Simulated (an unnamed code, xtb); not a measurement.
The molecule GeS+, multiplicity 2 (lowest of 2S+1 = 2, 4 at CCSD(T)/def2-TZVPP on PBE0 minima; our sources give no spin for the ground state, which may be another). No spin–orbit coupling. Ge is treated without relativity.

The constants come from a fifth-degree fit in 1/R (seven points, main isotopes). In def2 and cc sets the state is the lowest found near the PBE0 minimum, followed along R.

Run with the unnamed code (Gaussian orbitals); xtb for the GFN methods.  The GFN methods have no spin term and hold the electronic entropy of 300 K.

```json
[
 {"level": "GFN2-xTB", "r_e (Å)": "2.142", "ω_e (cm⁻¹)": "479", "ω_e x_e (cm⁻¹)": "2.6", "B_e (cm⁻¹)": "0.165"},
 {"level": "SVWN5/def2-TZVPP", "r_e (Å)": "2.164", "ω_e (cm⁻¹)": "454", "ω_e x_e (cm⁻¹)": "1.3", "B_e (cm⁻¹)": "0.161"},
 {"level": "PBE/def2-TZVPP", "r_e (Å)": "2.194", "ω_e (cm⁻¹)": "437", "ω_e x_e (cm⁻¹)": "1.4", "B_e (cm⁻¹)": "0.157"},
 {"level": "r2SCAN/def2-TZVPP", "r_e (Å)": "2.169", "ω_e (cm⁻¹)": "457", "ω_e x_e (cm⁻¹)": "1.4", "B_e (cm⁻¹)": "0.161"},
 {"level": "B97M-V/def2-TZVPP", "r_e (Å)": "2.171", "ω_e (cm⁻¹)": "456", "ω_e x_e (cm⁻¹)": "1.4", "B_e (cm⁻¹)": "0.160"},
 {"level": "B3LYP/def2-TZVPP", "r_e (Å)": "2.185", "ω_e (cm⁻¹)": "445", "ω_e x_e (cm⁻¹)": "1.3", "B_e (cm⁻¹)": "0.158"},
 {"level": "PBE0/def2-TZVPP", "r_e (Å)": "2.167", "ω_e (cm⁻¹)": "463", "ω_e x_e (cm⁻¹)": "1.3", "B_e (cm⁻¹)": "0.161"},
 {"level": "BHLYP/def2-TZVPP", "r_e (Å)": "2.160", "ω_e (cm⁻¹)": "471", "ω_e x_e (cm⁻¹)": "1.3", "B_e (cm⁻¹)": "0.162"},
 {"level": "CAM-B3LYP/def2-TZVPP", "r_e (Å)": "2.158", "ω_e (cm⁻¹)": "469", "ω_e x_e (cm⁻¹)": "1.3", "B_e (cm⁻¹)": "0.162"},
 {"level": "wB97X-V/def2-TZVPP", "r_e (Å)": "2.151", "ω_e (cm⁻¹)": "482", "ω_e x_e (cm⁻¹)": "1.2", "B_e (cm⁻¹)": "0.163"},
 {"level": "wB97M-V/def2-TZVPP", "r_e (Å)": "2.155", "ω_e (cm⁻¹)": "477", "ω_e x_e (cm⁻¹)": "1.2", "B_e (cm⁻¹)": "0.163"},
 {"level": "B2PLYP/def2-TZVPP", "r_e (Å)": "2.176", "ω_e (cm⁻¹)": "454", "ω_e x_e (cm⁻¹)": "1.3", "B_e (cm⁻¹)": "0.160"},
 {"level": "CCSD/def2-TZVPP", "r_e (Å)": "2.163", "ω_e (cm⁻¹)": "471", "ω_e x_e (cm⁻¹)": "1.3", "B_e (cm⁻¹)": "0.161"},
 {"level": "CCSD(T)/def2-TZVPP", "r_e (Å)": "2.172", "ω_e (cm⁻¹)": "459", "ω_e x_e (cm⁻¹)": "1.4", "B_e (cm⁻¹)": "0.160"}
]
```

Correlated levels freeze the inner cores; with def2 sets outer-core shells near the valence are correlated too.

The unnamed code is an electronic-structure program.
